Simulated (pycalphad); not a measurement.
Computed with pycalphad from the COST 507 light-alloy database (1999), at 1 atm. The data set is of 1999 and partly superseded. Phase fractions are per mole of atoms.

**Question.** Compare equilibrium and Scheil-Gulliver solidification of Al-2.735Zn-24.48Sn (wt.%).

**Answer.** Both start at the liquidus, 894 K. In full equilibrium the last liquid goes at 492 K (range 402 K), and at 475 K the alloy holds FCC_A1 + BCT_A5. With no diffusion in the solid (Scheil-Gulliver, steps of 2 K) the liquid lasts to an invariant point at 471 K (range 423 K), where the last 0.05 of it freezes; the solid then holds FCC_A1 0.92, BCT_A5 0.07, HCP_ZN 0.01.

```
last step ahead of the change, T (K)  liquid left there  liquid composition there (wt.%)   solids forming below it
------------------------------------  -----------------  -------------------------------  ------------------------
894                                                1.00                  2.7 Zn, 24.5 Sn                    FCC_A1
482                                                0.08                  5.2 Zn, 94.5 Sn           BCT_A5 + FCC_A1
471                                                0.05                  7.9 Zn, 91.8 Sn  BCT_A5 + FCC_A1 + HCP_ZN
```
Solids once formed stay as they are in this model, so peritectic reactions do not proceed; the changes are located to one step.

FCC_A1 is fcc; HCP_ZN is hcp (Zn); BCT_A5 is bct (Sn).
